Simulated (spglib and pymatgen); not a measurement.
# Gd$_{3}$BiO$_{3}$ in C2/m

```cif
data_Bi4Gd12O12
_chemical_formula_sum 'Gd12 Bi4 O12'
_space_group_name_H-M_alt 'C2/m'
_space_group_IT_number 12
_space_group_name_Hall '-C 2y'
_cell_length_a 13.32273
_cell_length_b 3.95762
_cell_length_c 11.90135
_cell_angle_alpha 90.000
_cell_angle_beta 118.599
_cell_angle_gamma 90.000
loop_
_atom_site_label
_atom_site_type_symbol
_atom_site_symmetry_multiplicity
_atom_site_Wyckoff_symbol
_atom_site_fract_x
_atom_site_fract_y
_atom_site_fract_z
_atom_site_occupancy
Gd1 Gd 4 i 0.12115 0.00000 0.43958 1
Gd2 Gd 4 i 0.15382 0.50000 0.20482 1
Gd3 Gd 4 i 0.37092 0.50000 0.09732 1
Bi1 Bi 4 i 0.38061 0.00000 0.31990 1
O1 O 4 i 0.30999 0.00000 0.59137 1
O2 O 4 i 0.16196 0.50000 0.01313 1
O3 O 4 i 0.06303 0.00000 0.19530 1
```

Task: Do the factor-group analysis of the Γ-point phonons.

Result: Point group 2/m, 14 atoms in the primitive cell, 42 modes. Γ = 14Ag + 7Bg + 7Au + 14Bu. Acoustic: Au + 2Bu. IR active: 6Au + 12Bu. Raman active: 14Ag + 7Bg. Silent: none. (Labels as in phonopy's character tables, standard setting.)

Structure: Materials Project mp-1103896, relaxed with DFT. (spglib and pymatgen; tolerance 0.01 Å.)
